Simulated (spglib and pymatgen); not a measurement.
## Ba(MgPb)2 in P4/nmm

Space group P4/nmm, origin choice 1 (No. 129); a = b = 4.978 Å, c = 12.317 Å, α = β = γ = 90.00°

```
atom  site  symmetry       x       y       z
----  ----  --------  ------  ------  ------
Ba      2c       4mm  0.5000  0.0000  0.2495
Mg      2c       4mm  0.0000  0.5000  0.3645
Mg      2a      -4m2  0.0000  0.0000  0.0000
Pb      2b      -4m2  0.5000  0.5000  0.5000
Pb      2c       4mm  0.0000  0.5000  0.1337
```

The cell is strained by -2 % along [110]; perpendicular directions and fractional coordinates are kept.

Task: Give the symmetry of the changed crystal and its independent sites.

Result: Orthorhombic, point group mmm (order 8, from 16), Pearson symbol oS20. Geometry alone; nothing is said of energy. Sites in one of the equivalent settings:

Space group Cmme (No. 67); a = 6.8994 Å, b = 7.0402 Å, c = 12.3171 Å, α = β = γ = 90.00°

```json
[
 {"atom": "Ba", "site": "4g", "symmetry": "mm2", "x": "0.0000", "y": "0.2500", "z": "0.7505"},
 {"atom": "Mg", "site": "4g", "symmetry": "mm2", "x": "0.0000", "y": "0.2500", "z": "0.3645"},
 {"atom": "Mg", "site": "4a", "symmetry": "222", "x": "0.2500", "y": "0.0000", "z": "0.0000"},
 {"atom": "Pb", "site": "4b", "symmetry": "222", "x": "0.2500", "y": "0.5000", "z": "0.5000"},
 {"atom": "Pb", "site": "4g", "symmetry": "mm2", "x": "0.0000", "y": "0.2500", "z": "0.1337"}
]
```

Structure: Materials Project mp-20452, relaxed with DFT. Analysis: spglib and pymatgen, 0.01 Å.
